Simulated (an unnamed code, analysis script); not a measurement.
Computed results, one entry a study.

```json
{"subject": "CaMn2As2: non-collinear orders", "lattice_ang": [[4.0003, 0.0, 0.0], [-2.0002, 3.4644, 0.0], [0.0, 0.0, 13.9911]], "atoms": [["Ca", 0.0, 0.0, 0.0], ["Ca", 0.0, 0.0, 0.5], ["Mn", 0.3333, 0.6667, 0.3079], ["Mn", 0.3333, 0.6667, 0.8079], ["Mn", 0.6667, 0.3333, 0.1921], ["Mn", 0.6667, 0.3333, 0.6921], ["As", 0.6667, 0.3333, 0.3645], ["As", 0.6667, 0.3333, 0.8645], ["As", 0.3333, 0.6667, 0.1355], ["As", 0.3333, 0.6667, 0.6355]], "method": "PBEsol, PAW set soft_1 (files made for PBE); spinors, patterns of moment directions started one by one (and 2 further levels or steps)", "program": "unnamed code and analysis script 1", "settings_of_one_run": "cutoff 420 eV, 11×11×3 k-mesh, Fermi-Dirac occupations, smearing width 0.05 eV, patterns started 6", "notes": "Without spin–orbit coupling only the angles between moments count. Only the listed patterns were tried. In doubt: the program’s search for lower states was switched off, so a lower magnetic state than those reached may exist.", "results": {"lowest_state_found": "antiferromagnetic", "mean_cosine_between_nearest_magnetic_neighbours_there": "-1.0", "net_moment_of_the_lowest_state": "0 μB a cell", "mean_moment_in_the_lowest_state": "3.13 μB"}}
```

Wall times in the study that this comes from, which may hold more runs than are used here (unnamed code, CaMn2As2, 10 atoms, cutoff 420 eV), on shared hosts:

| run | level | k-mesh | hardware | runs | wall time |
| --- | --- | --- | --- | --- | --- |
| SCF | PBEsol, spin-polarised | 8×8×2 | 2 threads of Arm Neoverse V2 | 1 | 35 s |
| SCF, from a saved state | PBEsol, spin-polarised | 11×11×3 | 4 threads of Arm Neoverse V2 | 1 | 18 s |
| SCF | PBEsol, noncollinear | 11×11×3 | 2 threads of Arm Neoverse V2 | 5 | 4.4 to 15 min each |

Each time is that of one step. Some steps read the files of earlier runs, which need not all be listed here.

[Logs and program files are shortened in this print: banners, set-up blocks, solver, clock and traceback lines can be left out without a mark of their own.]

[Logs are printed without paths, hosts, clocks, repeated set-up lines and the standing remarks that a program may print on its own settings, such as how far it seeks lower states.]

[Hosts, paths, dates, database ids (printed as entryN), source tags and the programs' standing remarks are cut or masked in the printed files.]
